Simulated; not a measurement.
# Decaying states in the gap of CaMg2WO6, part 2 of 2

Aim: relax a made-up compound, CaMg2WO6, and see how good a tunnel barrier it would be. It is built by putting W for Mo, Mg for Ba in the Ba2CaMoO6 structure of space group Fm-3m, with the volume rescaled by atomic radii. The parent structure comes from the Materials Project.

r2SCAN DFT, plane waves, PAW files (the session's first sound run).

So far, gap on the k-mesh (eV): step 3 (the bulk crystal and its band edges, r2SCAN) 1.62; step 6 (r2SCAN JTH, cutoff 1380 eV) 1.62.

The structure was built from a prototype and need not be the compound's stable phase.

## Step 7: Complex bands at another level

This step: r2SCAN DFT, plane waves, JTH PAW files; complex bands by layer matching along the plane's normal.

The complex bands at that level, over its own gap, at (0, 0) and (0.5, 0).

Contents of input.yaml:

```yaml
crystal:
  lattice:
    - [5.728978664, 0.0, 0.0]
    - [2.864489332, 4.96144106, 0.0]
    - [2.864489332, 1.653813687, 4.677691491]
  atoms:
    - { symbol: Mg, position: [0.25, 0.25, 0.25] }
    - { symbol: Mg, position: [0.75, 0.75, 0.75] }
    - { symbol: Ca, position: [0.0, 0.0, 0.0] }
    - { symbol: W, position: [0.5, 0.5, 0.5] }
    - { symbol: O, position: [0.2661308927, 0.7338691073, 0.7338691073] }
    - { symbol: O, position: [0.2661308927, 0.7338691073, 0.2661308927] }
    - { symbol: O, position: [0.7338691073, 0.7338691073, 0.2661308927] }
    - { symbol: O, position: [0.7338691073, 0.2661308927, 0.2661308927] }
    - { symbol: O, position: [0.7338691073, 0.2661308927, 0.7338691073] }
    - { symbol: O, position: [0.2661308927, 0.2661308927, 0.7338691073] }
kpoints:
  mp_grid: { grid: [6, 6, 6] }
scf:
  occupations: { method: fixed }
hamiltonian:
  xc: r2scan
  pseudopotentials: { kind: paw, source: jth }
output:
  eigenvalues: true
  transmission:
    leads: [[0, 0]]
    kpoints: [[0.0, 0.0], [0.5, 0.0]]
    e_range: [-1.0, 2.62]
    de: 0.09
```

Command:

```
dft run input.yaml --threads 2 --pin off --max-ram 4096MiB --backend cpu --events-out ev --progress --plain --runs-dir out
```

The job ended after 0.31 s (2 threads of Arm Neoverse V2, shared host; peak memory 0.21 GiB).

The run ended with an error.

The program's message: “Error: memory limit exceeded: the `transmission` phase of `transmission` needs 6.18 GiB against the run's memory maximum of 4.00 GiB; largest carriers: transmission 4.86 GiB, source scf tables 1.01 Gi …”

## Step 8: A repeat with changed settings

This step: r2SCAN DFT, plane waves, PAW files; complex bands by layer matching along the plane's normal; changed: hamiltonian.hubbard = {"sites": [{"species": "W", "l": "d", "u_eff": 8.0}], "double_counting": "amf"}, scf.mixing.preconditioner = "local_kerker".

This run repeats an earlier one, its twin (the complex run, plane (111)), with three settings changed (scf.mixing.preconditioner, hamiltonian.hubbard.sites, hamiltonian.hubbard.double_counting; files written aside). It is meant to test whether the numerical route changes the result or only the time and what a Hubbard term shifts. Where the input is shown as a difference, that is against the step before, not the twin.

Edit input.yaml of step 7 so:

```diff
@@ -20,5 +20,6 @@
   occupations: { method: fixed }
+  mixing: { preconditioner: local_kerker }
 hamiltonian:
   xc: r2scan
-  pseudopotentials: { kind: paw, source: jth }
+  hubbard: { sites: [{ species: W, l: d, u_eff: 8.0 }], double_counting: amf }
 output:
```

The job ended after 51 s (2 threads; peak memory 1.3 GiB; 99 s of CPU time).

This step gave:

```yaml
free_energy: -19489.0003 eV
fermi_energy: 6.681 eV
gap_on_the_k_mesh: 1.618 eV
level_to_which_the_leads_are_filled: 0.8090 eV from the Fermi level
decay_constant_at_the_filling_level_zone_centre: 0.2077 Å⁻¹
decay_constant_at_the_filling_level_slowest_listed_point: 0.2077 Å⁻¹
```

K parallel (0, 0); values up to 1.5 1/Å, a degenerate pair printed once or twice; energies at which all values exceed this have no row. The Im kz of the slowest decaying states by energy, zero at the highest filled level on the SCF mesh:

```tsv
energy (eV)	decay 1 (Å⁻¹)	decay 2 (Å⁻¹)	decay 3 (Å⁻¹)	decay 4 (Å⁻¹)
-1.00	0.113	0.158	0.481	0.738
-0.82	0.0230	0.167	0.244	0.500
-0.73	0.140	0.157	0.274	0.509
-0.55	0.191	0.324	0.526	0.724
-0.46	0.0304	0.0463	0.163	0.345
-0.28	0.130	0.199	0.382	0.552
-0.10	0.170	0.262	0.413	0.568
-0.01	0.184	0.284	0.427	0.576
0.17	0.202	0.253	0.317	0.332
0.26	0.208	0.312	0.327	0.402
0.44	0.215	0.356	0.392	0.476
0.62	0.214	0.371	0.474	0.580
0.71	0.212	0.377	0.492	0.612
0.89	0.202	0.386	0.522	0.666
0.98	0.195	0.390	0.536	0.662
1.16	0.174	0.395	0.560	0.638
1.34	0.143	0.397	0.581	0.613
1.43	0.120	0.397	0.591	0.600
1.61	0.0255	0.395	0.572	0.609
1.70	0.393	0.557	0.617	0.735
1.88	0.387	0.525	0.632	0.746
2.06	0.378	0.489	0.645	0.756
2.15	0.372	0.469	0.651	0.761
2.33	0.358	0.424	0.663	0.771
2.42	0.349	0.399	0.668	0.776
2.60	0.328	0.341	0.678	0.785
```

K parallel (0, 0). The Re kz of states that move upwards by energy, zero at the highest filled level on the SCF mesh:

```tsv
energy (eV)	channel 1 (Å⁻¹)	channel 2 (Å⁻¹)	channel 3 (Å⁻¹)	channel 4 (Å⁻¹)	channel 5 (Å⁻¹)
-1.00	-0.265	0.337	-	-	-
-0.82	-0.351	-0.351	-0.206	-	-
-0.73	-0.284	-0.284	-0.174	-	-
-0.55	-0.563	-0.563	-0.144	-0.144	-0.0919
-0.46	-0.485	-0.485	-	-	-
-0.28	-0.508	-0.354	-0.354	-	-
-0.10	-0.275	-0.202	-0.202	-	-
-0.01	-0.0829	-0.0612	-0.0612	-	-
0.17	-	-	-	-	-
0.26	-	-	-	-	-
0.44	-	-	-	-	-
0.62	-	-	-	-	-
0.71	-	-	-	-	-
0.89	-	-	-	-	-
0.98	-	-	-	-	-
1.16	-	-	-	-	-
1.34	-	-	-	-	-
1.43	-	-	-	-	-
1.61	-	-	-	-	-
1.70	0.0852	-	-	-	-
1.88	0.160	-	-	-	-
2.06	0.218	-	-	-	-
2.15	0.247	-	-	-	-
2.33	0.306	-	-	-	-
2.42	0.339	-	-	-	-
2.60	0.422	-	-	-	-
```

K parallel (0.5, 0); values up to 1.5 1/Å, a degenerate pair printed once or twice; energies at which all values exceed this have no row. The Im kz of the slowest decaying states by energy, zero at the highest filled level on the SCF mesh:

```tsv
energy (eV)	decay 1 (Å⁻¹)	decay 2 (Å⁻¹)	decay 3 (Å⁻¹)	decay 4 (Å⁻¹)
-1.00	0.00435	0.144	0.162	0.468
-0.73	0.0887	0.179	0.282	0.298
-0.46	0.100	0.128	0.193	0.227
-0.19	0.222	0.254	0.312	0.323
-0.01	0.0929	0.260	0.315	0.362
0.26	0.301	0.328	0.375	0.419
0.53	0.330	0.337	0.467	0.477
0.80	0.340	0.349	0.483	0.522
1.07	0.338	0.360	0.490	0.560
1.34	0.329	0.365	0.496	0.580
1.61	0.315	0.362	0.500	0.595
1.79	0.301	0.355	0.500	0.601
2.06	0.272	0.337	0.497	0.606
2.33	0.229	0.307	0.490	0.605
2.60	0.158	0.258	0.479	0.598
```

The least decay constant is 0.208 Å⁻¹ against 0.207 Å⁻¹ in the twin: no change within 1 %.

## Step 9: What came out

| Item | Value |
| --- | --- |
| band gap | 1.62 eV |
| least decay constant at mid-gap, normal to (111) | 0.207 Å⁻¹ |
| least decay constant at mid-gap, normal to (001) | 0.202 Å⁻¹ |

With r2SCAN, the slowest decay at the wavevectors tried is κ = 0.202 Å⁻¹, normal to (001). Through such a film the transmission near mid-gap falls as exp(−2κd), a factor of ten every 5.7 Å. The directions tried decay at nearly the same rate. A free electron under a barrier of half the gap would need a mass of 0.19 mₑ to decay at this rate. The compound is made up by substitution; its stability against other phases and against distortions of the cell's symmetry was not tested. r2SCAN still narrows gaps, if less than LDA and GGA do, so real decay constants are likely larger.

[Logs are printed without paths, hosts, clocks, repeated set-up lines and the standing remarks that a program may print on its own settings, such as how far it seeks lower states.]

[Hosts, paths, dates, database ids (printed as entryN), source tags and the programs' standing remarks are cut or masked in the printed files.]

[New means built here by substitution; the compound itself may be known and measured.]
